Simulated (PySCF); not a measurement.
Gas-phase reaction: CH3CHF2 + 4 C2H2 (acetylene) → CF2 + 3 C3H4 (propyne)

Computed with PySCF and rigid-rotor harmonic-oscillator thermochemistry at 1 bar. † marks an energy on the PBE0/def2-TZVP geometry and frequencies; other levels use their own. MP2 and CCSD(T) freeze the core. All species are closed-shell singlets. MP2 isn't extrapolated to the basis-set limit. CCSD(T) isn't extrapolated to the basis-set limit.

```
level               ΔH°(298 K), kJ
------------------  --------------
CCSD(T)/def2-SVP†              -70
HF/def2-TZVP†                  ___
MP2/def2-SVP†                  ___
MP2/def2-TZVPP†                ___
PBE/def2-SVP                  -119
PBE0/def2-QZVP†                -93
PBE0/def2-SVP†                -117
r2SCAN/def2-TZVP†              -84
LDA/def2-TZVP†                -128
ωB97X-V/def2-TZVP†             ___
```

### Question
Complete the blanks.

### Answer

- HF/def2-TZVP†, ΔH°(298 K), kJ: -58
- MP2/def2-SVP†, ΔH°(298 K), kJ: -61
- MP2/def2-TZVPP†, ΔH°(298 K), kJ: -45
- ωB97X-V/def2-TZVP†, ΔH°(298 K), kJ: -86
